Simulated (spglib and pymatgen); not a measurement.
## BaLa(CoO₃)₂: one structure

The cell below is in an arbitrary setting: basis, origin, orientation and order of atoms are not standard.

```yaml
crystal:
  lattice:
    - [-1.16426, 2.74474, 4.61593]
    - [-5.17932, -5.64516, 2.05038]
    - [1.41549, 0.01562, 3.61858]
  atoms:
    - { symbol: Ba, position: [0.94074, 0.96784, 0.56692] }
    - { symbol: Co, position: [0.44074, 0.21906, 0.56692] }
    - { symbol: Co, position: [0.44074, 0.71662, 0.56692] }
    - { symbol: La, position: [0.94074, 0.46784, 0.56692] }
    - { symbol: O, position: [0.44074, 0.46784, 0.56692] }
    - { symbol: O, position: [0.94074, 0.69602, 0.06692] }
    - { symbol: O, position: [0.94074, 0.23966, 0.06692] }
    - { symbol: O, position: [0.44074, 0.96784, 0.56692] }
    - { symbol: O, position: [0.44074, 0.23966, 0.06692] }
    - { symbol: O, position: [0.44074, 0.69602, 0.06692] }
```

### Question
Reduce this cell to its standard setting and name the space group.

### Answer
Tetragonal, point group 4/mmm, Pearson symbol tP10; the primitive cell holds 10 atoms. Sites, in one of the equivalent choices of origin:

Space group P4/mmm (No. 123); a = b = 3.886 Å, c = 7.931 Å, α = β = γ = 90.00°

```tsv
atom	site	symmetry	x	y	z
Ba	1b	4/mmm	0.0000	0.0000	0.5000
La	1a	4/mmm	0.0000	0.0000	0.0000
Co	2h	4mm	0.5000	0.5000	0.2488
O	1d	4/mmm	0.5000	0.5000	0.5000
O	4i	2mm.	0.0000	0.5000	0.2282
O	1c	4/mmm	0.5000	0.5000	0.0000
```

Coordinates from mp-20477 of the Materials Project (computed, not measured). Analysis: spglib and pymatgen, 0.01 Å.
